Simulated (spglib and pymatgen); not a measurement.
```cif
data_Cr4Lu4O12
_chemical_formula_sum 'Lu4 Cr4 O12'
_space_group_name_H-M_alt 'Pnma'
_space_group_IT_number 62
_space_group_name_Hall '-P 2ac 2n'
_cell_length_a 5.48499
_cell_length_b 7.45709
_cell_length_c 5.13478
_cell_angle_alpha 90.000
_cell_angle_beta 90.000
_cell_angle_gamma 90.000
loop_
_atom_site_label
_atom_site_type_symbol
_atom_site_symmetry_multiplicity
_atom_site_Wyckoff_symbol
_atom_site_fract_x
_atom_site_fract_y
_atom_site_fract_z
_atom_site_occupancy
Lu1 Lu 4 c 0.07352 0.25000 0.97753 1
Cr1 Cr 4 b 0.00000 0.00000 0.50000 1
O1 O 4 c 0.45329 0.25000 0.12348 1
O2 O 8 d 0.19349 0.56243 0.18749 1
```

Task: Which lines does a powder of this crystal give with Cu Kα radiation (λ = 1.54184 Å)?

Result: Simulated powder pattern, Cu Kα, λ = 1.54184 Å (kinematic, ideal powder, no thermal factors, no anomalous dispersion; the 30 strongest lines at most, above 1 %, up to 2θ = 90°):

```csv
2θ (°),I/Imax (%),hkl
23.74,27,(101)
23.87,20,(020)
26.62,28,(111)
32.65,16,(200)
33.91,100,(121)
34.86,18,(210)
34.95,24,(002)
40.64,6.2,(112)
40.85,5.6,(220)
42.76,12,(022)
43.69,11,(131)
48.58,14,(202)
48.85,14,(040)
49.49,10,(230)
50.19,17,(212)
54.69,23,(311)
55.01,6.5,(141)
59.08,3.6,(321)
60.00,7.2,(240)
61.47,12,(042)
62.01,28,(123)+(232)
65.99,12,(331)
69.73,4.7,(410)
71.36,7.0,(242)
77.45,5.6,(313)
80.44,5.7,(412)
81.61,8.6,(161)
82.69,4.5,(252)
86.28,6.5,(351)
87.35,5.0,(333)
```

Structure: Materials Project mp-755471, relaxed with DFT. By spglib and pymatgen, symprec 0.01 Å.
